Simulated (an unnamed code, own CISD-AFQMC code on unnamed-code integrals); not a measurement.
CHNO, SMILES `N=C=O` (charge 0, multiplicity 1).

Cartesian coordinates (Å):
```xyz
4

N     -0.6696     0.3044    -0.2564
C      0.4902     0.0353    -0.0507
O      1.6355    -0.1065     0.0739
H     -1.4562    -0.2332     0.0610
```
Charge 0, multiplicity 1.

Frozen-core correlation energies in cc-pVTZ at a geometry from PBE0-D3(BJ)/def2-TZVP, on an HF energy of -167.82982 Ha (<S^2> = 0.00). Wave-function levels are from the unnamed code, the walk from an own CISD-AFQMC code on the unnamed code integrals (time step 0.005/Ha, trial state from CCSD amplitudes, largest double 0.07).

| level | correlation energy (mHa) |
|---|---|
| MP2 | -576.7 |
| CCSD | -574.0 |
| CCSD(T) | -602.5 |

Q: What correlation energy does phaseless AFQMC give, and where does it lie among these levels?

A: -604.0 ± 0.4 mHa (one standard error). AFQMC minus each level: MP2 -27.4 mHa, CCSD -30.1 mHa, CCSD(T) -1.5 mHa.
